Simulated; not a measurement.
Job for the program: R-B3LYP/def2-TZVPP on CH6BFSi (SMILES CB(F)[SiH3]), a point of a torsion scan.

Input for the program:
```yaml
crystal:
  periodic: [false, false, false]
  atoms:
    - {symbol: C, position_ang: [1.56888477, 0.20620581, -0.13626105]}
    - {symbol: B, position_ang: [0.24582180, -0.27890893, 0.57903215]}
    - {symbol: F, position_ang: [0.40369557, -0.90458255, 1.73931725]}
    - {symbol: Si, position_ang: [-1.58766985, -0.03827540, -0.13283899]}
    - {symbol: H, position_ang: [1.85318699, -0.52898612, -0.89150900]}
    - {symbol: H, position_ang: [2.41298385, 0.29935677, 0.54475978]}
    - {symbol: H, position_ang: [1.44395526, 1.14845430, -0.66547907]}
    - {symbol: H, position_ang: [-2.28362116, 1.09015278, 0.50327548]}
    - {symbol: H, position_ang: [-2.45496218, -1.20689954, 0.06340365]}
    - {symbol: H, position_ang: [-1.60671923, 0.24482073, -1.57470745]}
basis:
  gaussian:
    orbitals: def2-TZVPP
hamiltonian:
  xc: {name: B3LYP}
scf: {lower_state_search: off}
```

It printed:

```
WARN dft: RAYON_NUM_THREADS=1 ignored (pool sized by the plan → 1); use --threads N
Functional definition: B3LYP
these checks for a lower state are left out or cut short: stability, starts, cluster_reference, orbital_swaps, neighbouring_geometries, increment
integrals: 0.12 GiB planned
1150 factors; their error is unknown
mean field: 1.08 GiB planned
mean field evaluation 1: about -12403.1182 eV, gradient 5.7e1 eV
mean field evaluation 2: about -12400.4334 eV, gradient 6.5e1 eV
mean field evaluation 4: about -12409.8578 eV, gradient 4.5e0 eV
mean field evaluation 8: about -12409.8903 eV, gradient 1.8e-2 eV
mean field evaluation 16: about -12409.9006 eV, gradient 2.2e-5 eV
mean field -12409.90057461 eV, -456.0554343842 hartree, gradient 4.4e-6 eV, S^2 0.000000; 0 other end points of the search recorded, 0 dependent functions left out
reference -12409.90085696 eV, -456.0554447605 hartree; 20, 20 occupied and 199, 199 virtual orbitals, 1150 factors
Total energy: -12409.90085696 eV, -456.0554447605 hartree
Checks for a lower state left out: stability, starts, cluster_reference, orbital_swaps, neighbouring_geometries, increment
```

The calculation finished and met its thresholds.

Cost: very roughly 4 core-seconds.
